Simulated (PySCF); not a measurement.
Gas-phase reaction: SiH4 + 3 SiH2F2 ⇌ 4 SiH2F + 2 HF

Energies from PySCF, thermal terms from the rigid-rotor harmonic-oscillator model, ideal gas at 1 bar. † marks an energy on the PBE0/def2-TZVP geometry and frequencies; other levels use their own. MP2 and CCSD(T) freeze the core. 6-31G* has spherical d functions here. Open shells (unrestricted): SiH2F (multiplicity 2); the rest are closed-shell singlets. B3LYP is the form with VWN-RPA correlation. SiH2F: computed as isolated molecules; such fragments, hydroxides, amides, oligomers or adducts are transient or little studied in the gas. MP2 isn't extrapolated to the basis-set limit; its ΔH°(298 K) is 991.2 kJ in def2-SVP and 1017.8 kJ in def2-TZVPP. CCSD(T) isn't extrapolated to the basis-set limit; its ΔH°(298 K) is 982.2 kJ in def2-SVP and 1011.5 kJ in def2-TZVPP. The harmonic model lacks anharmonicity and excited electronic states, which grow with temperature; levels with a mode under 35 cm⁻¹ are left out.

```tsv
level	ΔE electronic, kJ	ΔH°(298 K), kJ	ΔS°(298 K), J/K	ΔG°(1200 K), kJ
B3LYP/def2-TZVP†	1000	985	355	555
BLYP/def2-TZVP†	968	953	355	523
CCSD(T)/def2-SVP†	997	982	355	552
HF/6-31G*	982	963	357	528
MP2/def2-SVP†	1006	991	355	561
MP2/def2-TZVPP†	1033	1018	355	588
PBE/def2-SVP	975	960	354	532
```
ΔH° is lowest at BLYP/def2-TZVP† and highest at MP2/def2-TZVPP†. No reference value is set beside these.
